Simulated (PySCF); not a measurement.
Gas-phase reaction: 2 CrO2F2 + NO2 → 2 CrO3 + N + 2 F2

Method: PySCF energies plus ideal-gas RRHO corrections (1 bar). S°(298 K) at PBE0/def2-TZVP differs from the NASA 1993 table for CrO3 (+11 J/mol/K); whether the harmonic model or the table's entry is off was not settled. † marks an energy on the PBE0/def2-TZVP geometry and frequencies; other levels use their own. MP2 freezes the core. 6-31G* has spherical d functions here. Open shells (unrestricted): NO2 (multiplicity 2), N (multiplicity 4); the rest are closed-shell singlets. B3LYP is the form with VWN-RPA correlation. MP2 isn't extrapolated to the basis-set limit; its ΔH°(298 K) is 1621.9 kJ in def2-SVP and 1573.7 kJ in def2-TZVPP. The harmonic model lacks anharmonicity and excited electronic states, which grow with temperature; levels with a mode under 35 cm⁻¹ are left out. Strong static correlation: CrO3.

ΔH° and ΔS° at 298 K: B3LYP/6-31G* 1605 kJ, 268 J/K; B3LYP/def2-TZVP† 1578 kJ, 267 J/K; HF/6-31G* 1360 kJ, 281 J/K; MP2/def2-SVP† 1622 kJ, 267 J/K; MP2/def2-TZVPP† 1574 kJ, 267 J/K; PBE/def2-SVP 1651 kJ, 262 J/K.

Q: With the heat capacities included, give log10 K (1 bar) at 1000, 1200, 1400, 1800, 2500 K from B3LYP/6-31G*, B3LYP/def2-TZVP†, HF/6-31G*, MP2/def2-SVP†, MP2/def2-TZVPP†, PBE/def2-SVP.

A: 
```
T (K)  B3LYP/6-31G*  B3LYP/def2-TZVP†  HF/6-31G*  MP2/def2-SVP†  MP2/def2-TZVPP†  PBE/def2-SVP
-----  ------------  ----------------  ---------  -------------  ---------------  ------------
1000          -69.8             -68.4      -56.2          -70.7            -68.2         -72.6
1200          -55.8             -54.7      -44.4          -56.6            -54.5         -58.2
1400          -45.9             -44.9      -35.9          -46.6            -44.8         -48.0
1800          -32.6             -31.9      -24.7          -33.2            -31.8         -34.3
2500          -19.7             -19.2      -13.7          -20.1            -19.1         -21.0
```
